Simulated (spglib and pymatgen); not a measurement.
LaNdAl6: one structure

A powder of LaNdAl₆ is hexagonal.

Simulated powder pattern, Cu Kα, λ = 1.54184 Å (kinematic, ideal powder, no thermal factors, no anomalous dispersion; the 18 strongest lines at most, above 1 %, up to 2θ = 90°):

```json
[
 {"2θ (°)": "15.50", "I/Imax (%)": "17"},
 {"2θ (°)": "24.81", "I/Imax (%)": "95"},
 {"2θ (°)": "27.01", "I/Imax (%)": "49"},
 {"2θ (°)": "31.29", "I/Imax (%)": "26"},
 {"2θ (°)": "37.00", "I/Imax (%)": "100"},
 {"2θ (°)": "39.08", "I/Imax (%)": "21"},
 {"2θ (°)": "41.80", "I/Imax (%)": "17"},
 {"2θ (°)": "46.40", "I/Imax (%)": "22"},
 {"2θ (°)": "48.14", "I/Imax (%)": "20"},
 {"2θ (°)": "50.88", "I/Imax (%)": "13"},
 {"2θ (°)": "55.68", "I/Imax (%)": "16"},
 {"2θ (°)": "58.54", "I/Imax (%)": "12"},
 {"2θ (°)": "61.87", "I/Imax (%)": "22"},
 {"2θ (°)": "68.75", "I/Imax (%)": "11"},
 {"2θ (°)": "69.43", "I/Imax (%)": "15"},
 {"2θ (°)": "70.12", "I/Imax (%)": "16"},
 {"2θ (°)": "75.32", "I/Imax (%)": "11"},
 {"2θ (°)": "89.26", "I/Imax (%)": "8.7"}
]
```

Question: Assign Miller indices and find the cell.

Answer: Centring P, a = b = 6.6027 Å, c = 4.6104 Å, α = β = 90.00°, γ = 120.00°. Lines: 15.50° (1 0 -1 0), 24.81° (1 0 -1 1), 27.01° (1 1 -2 0), 31.29° (2 0 -2 0), 37.00° (2 0 -2 1), 39.08° (0002), 41.80° (2 1 -3 0), 46.40° (2 1 -3 1), 48.14° (1 1 -2 2), 50.88° (2 0 -2 2), 55.68° (2 2 -4 0), 58.54° (2 1 -3 2), 61.87° (3 1 -4 1), 68.75° (4 0 -4 1), 69.43° (2 0 -2 3), 70.12° (2 2 -4 2), 75.32° (3 2 -5 1), 89.26° (4 1 -5 2). The structure behind the pattern has space group P-6m2 (No. 187); the lines alone need not fix it.

Coordinates from mp-1222797 of the Materials Project (computed, not measured). (spglib and pymatgen; tolerance 0.01 Å.)
